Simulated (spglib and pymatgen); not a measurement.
## SrPr(FeO3)2: a form to analyse

This cell was written in a non-standard basis with a shifted origin.

```
SrPr(FeO3)2
1.0
    2.87131     1.10173     4.61902
   -0.17880     7.65306    -1.71426
   -7.82691     7.07678    -3.48923
Fe O Pr Sr
4 12 2 2
Direct
  0.04132   0.48614   0.31538
  0.04758   0.48614   0.81538
  0.04758   0.98558   0.81538
  0.04132   0.98558   0.31538
  0.54570   0.27832   0.55651
  0.02546   0.27832   0.05651
  0.11287   0.18136   0.36988
  0.96157   0.81396   0.23728
  0.97113   0.81396   0.73728
  0.54570   0.71114   0.55651
  0.09938   0.67033   0.59365
  0.54606   0.24485   0.09365
  0.08503   0.18136   0.86988
  0.02546   0.71114   0.05651
  0.09938   0.24485   0.59365
  0.54606   0.67033   0.09365
  0.50590   0.24662   0.30462
  0.56148   0.24662   0.80462
  0.53335   0.73410   0.81714
  0.55907   0.73410   0.31714
```

Question: Determine the space group and list the independent atoms.

Answer: Orthorhombic, point group mm2, Pearson symbol oP20; the primitive cell holds 20 atoms. Sites, in one of the equivalent choices of origin:

Space group Pmn2₁ (No. 31); a = 7.845 Å, b = 5.549 Å, c = 5.584 Å, α = β = γ = 90.00°

```csv
atom,site,symmetry,x,y,z
Sr,2a,m..,0.0000,0.2371,0.9989
Pr,2a,m..,0.5000,0.2778,0.0114
Fe,4b,1,0.2503,0.2469,0.5006
O,4b,1,0.2873,0.0267,0.2224
O,4b,1,0.2836,0.5101,0.2595
O,2a,m..,0.0000,0.7548,0.0787
O,2a,m..,0.0000,0.2639,0.4461
```

The structure is the DFT-relaxed one (GGA, GGA+U or r2SCAN) of Materials Project entry mp-1218069. By spglib and pymatgen, symprec 0.01 Å.
